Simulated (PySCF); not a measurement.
Gas-phase reaction: InH3 + 2 Cl → InH2Cl + HCl

Energies from PySCF, thermal terms from the rigid-rotor harmonic-oscillator model, ideal gas at 1 bar. † marks an energy on the PBE0/def2-TZVP geometry and frequencies. CCSD(T) freezes the core. Open shells (unrestricted): Cl (multiplicity 2); the rest are closed-shell singlets. Spin-orbit splitting is ignored; it lowers the true energy and changes the entropy of Cl. In: scalar-relativistic def2 core potential, no spin-orbit coupling. InH3, InH2Cl: computed as isolated molecules; such fragments, hydroxides, amides, oligomers or adducts are transient or little studied in the gas. CCSD(T) isn't extrapolated to the basis-set limit.

PBE/def2-TZVP† gives ΔH°(298 K) = -554 kJ.

Task: What do BLYP/def2-TZVP†, LDA/def2-TZVP†, CCSD(T)/def2-TZVPP† give?

Result: BLYP/def2-TZVP†: -519 kJ; LDA/def2-TZVP†: -627 kJ; CCSD(T)/def2-TZVPP†: -526 kJ. For scale, ΔH°(298 K) is -554 kJ at this level, -546 kJ at ωB97M-V/def2-TZVP†, and runs from -627 to -396 kJ over the 18 levels computed.
